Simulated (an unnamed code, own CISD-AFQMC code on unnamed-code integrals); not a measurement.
HClSi, SMILES `[SiH]Cl` (excited triplet) (charge 0, multiplicity 3). This triplet is an excited state, 1.47 eV above the relaxed singlet at the level composite: frozen-core CCSD(T) with HF/cc-pV5Z and the correlation energy extrapolated as X^-3 from cc-pVQZ and cc-pV5Z, plus phaseless AFQMC minus CCSD(T) in cc-pVTZ // PBE0-D3(BJ)/def2-TZVP (unnamed code), with a statistical error of ±0.01 eV.

Z-matrix (Å, degrees):
```
Si
H 1 1.4912
Cl 1 2.0474 2 115.46
```
Charge 0, spin multiplicity 3.

Frozen-core energies in cc-pVDZ from the unnamed code at a geometry from PBE0-D3(BJ)/def2-TZVP; the HF reference has <S^2> = 2.01 and the T1 diagnostic is 0.017.

```csv
level,energy (Ha)
HF,-748.98197
MP2,-749.17887
CCSD,-749.20535
```

### Question
Estimate the energies of CCSD(T), CCSDT, CCSDT(Q), phaseless AFQMC, CISD trial (own CISD-AFQMC code on the unnamed code integrals; ±0.27 mHa) and CCSDTQ, and give each level's difference from CCSDTQ.

### Answer

```csv
level,energy (Ha),difference from CCSDTQ (mHa)
MP2,-749.17887,32.88
CCSD,-749.20535,6.40
CCSD(T),-749.21053,1.22
CCSDT,-749.21134,0.42
CCSDT(Q),-749.21176,-0.01
"phaseless AFQMC, CISD trial (own CISD-AFQMC code on the unnamed code integrals; ±0.27 mHa)",-749.21121,0.54
CCSDTQ,-749.21175,0.00
```
